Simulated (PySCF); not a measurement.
Gas-phase reaction: 2 BCl + 2 HCl + 2 NH2 + Cl2 ⇌ 2 BCl3.NH3

Method: PySCF energies plus ideal-gas RRHO corrections (1 bar). † marks an energy on the PBE0/def2-TZVP geometry and frequencies; other levels use their own. CCSD(T) freezes the core. 6-31G* has spherical d functions here. Open shells (unrestricted): NH2 (multiplicity 2); the rest are closed-shell singlets. B3LYP is the form with VWN-RPA correlation. Adducts (BCl3.NH3) have no counterpoise correction, and HF, PBE, BLYP, B3LYP and PBE0 lack dispersion. BCl3.NH3: computed as isolated molecules; such fragments, hydroxides, amides, oligomers or adducts are transient or little studied in the gas. CCSD(T) isn't extrapolated to the basis-set limit; its ΔH°(298 K) is -1664.3 kJ in def2-SVP and -1611.2 kJ in def2-TZVPP. The harmonic model lacks anharmonicity and excited electronic states, which grow with temperature; levels with a mode under 35 cm⁻¹ are left out. Internal rotation in BCl3.NH3 is treated as a harmonic vibration of one conformer, which makes the entropy rough.

```
level                ΔE electronic, kJ  ΔH°(298 K), kJ  ΔS°(298 K), J/K  ΔG°(1600 K), kJ
-------------------  -----------------  --------------  ---------------  ---------------
B3LYP/def2-TZVP†                 -1646           -1566             -750             -380
CCSD(T)/def2-SVP†                -1745           -1664             -750             -479
CCSD(T)/def2-TZVPP†              -1692           -1611             -750             -426
HF/6-31G*                        -1562           -1473             -760             -266
PBE0/def2-QZVP†                  -1751           -1671             -750             -485
PBE0/def2-SVP†                   -1885           -1804             -750             -619
r2SCAN/def2-TZVP†                -1764           -1683             -750             -498
```
ΔH° is lowest at PBE0/def2-SVP† and highest at HF/6-31G*. No reference value is set beside these.
